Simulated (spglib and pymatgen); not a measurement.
## Ag$_{3}$AuS$_{2}$ structure problem

An unreduced description of a crystal follows.

```xyz
6
Lattice="3.3286 3.3136 -6.9952 -2.3730 4.0481 -2.5945 -3.1969 7.0092 1.7991" Properties=species:S:1:pos:R:3 pbc="T T T"
Ag     2.6856     3.2620    -5.9722
Ag     1.0872     6.7666    -5.0726
Ag    -0.1652     3.6293    -3.7718
Au    -1.7636     7.1339    -2.8722
S     -2.6650     6.2366    -0.9779
S     -0.8622     8.0312    -4.7666
```

Problem. Reduce this cell to its standard setting and name the space group.

Solution. Trigonal, point group -3m, Pearson symbol hR6; the primitive cell holds 6 atoms. Sites, in one of the equivalent choices of origin:

Space group R-3m, hexagonal axes (No. 166); a = 7.9111 Å, b = 7.9111 Å, c = 8.4257 Å, α = 90.00°, β = 90.00°, γ = 120.00°

| atom | site | symmetry | x | y | z |
|---|---|---|---|---|---|
| Ag | 9d | .2/m | 0.5000 | 0.5000 | 0.5000 |
| S | 6c | 3m | 0.0000 | 0.0000 | 0.2292 |
| Au | 3b | -3m | 0.0000 | 0.0000 | 0.5000 |

Coordinates from mp-34460 of the Materials Project (computed, not measured). Worked out with spglib and pymatgen to 0.01 Å.
